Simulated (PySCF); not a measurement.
Gas-phase reaction: C2H5OH + C2H4 ⇌ 2 CH3 + CH3CHO (ethanal)

Energies from PySCF (xtb for GFN2), thermal terms from the rigid-rotor harmonic-oscillator model, ideal gas at 1 bar. Table values come from the NASA 1993 polynomials. † marks an energy on the PBE0/def2-TZVP geometry and frequencies; other levels use their own. MP2 freezes the core. 6-31G* has spherical d functions here. Open shells (unrestricted): CH3 (multiplicity 2); the rest are closed-shell singlets. GFN2 has no spin-polarisation term. B3LYP is the form with VWN-RPA correlation. MP2 isn't extrapolated to the basis-set limit.

```json
[
 {"level": "table", "ΔH°(298 K), kJ": "310.1"},
 {"level": "B3LYP/def2-TZVP†", "ΔH°(298 K), kJ": "274.8"},
 {"level": "GFN2-xTB", "ΔH°(298 K), kJ": "449.9"},
 {"level": "HF/6-31G*", "ΔH°(298 K), kJ": "153.1"},
 {"level": "M06-2X/def2-TZVP†", "ΔH°(298 K), kJ": "?"},
 {"level": "MP2/def2-SVP†", "ΔH°(298 K), kJ": "290.3"},
 {"level": "MP2/def2-TZVPP†", "ΔH°(298 K), kJ": "?"},
 {"level": "PBE/def2-TZVP†", "ΔH°(298 K), kJ": "?"},
 {"level": "PBE0/def2-SVP†", "ΔH°(298 K), kJ": "293.3"},
 {"level": "PBE0/def2-TZVP", "ΔH°(298 K), kJ": "288.1"},
 {"level": "ωB97M-V/def2-TZVP†", "ΔH°(298 K), kJ": "?"},
 {"level": "ωB97X-V/def2-TZVP†", "ΔH°(298 K), kJ": "301.9"}
]
```

What belongs in the gaps?


- M06-2X/def2-TZVP†, ΔH°(298 K), kJ: 310.4
- MP2/def2-TZVPP†, ΔH°(298 K), kJ: 310.2
- PBE/def2-TZVP†, ΔH°(298 K), kJ: 291.6
- ωB97M-V/def2-TZVP†, ΔH°(298 K), kJ: 304.6
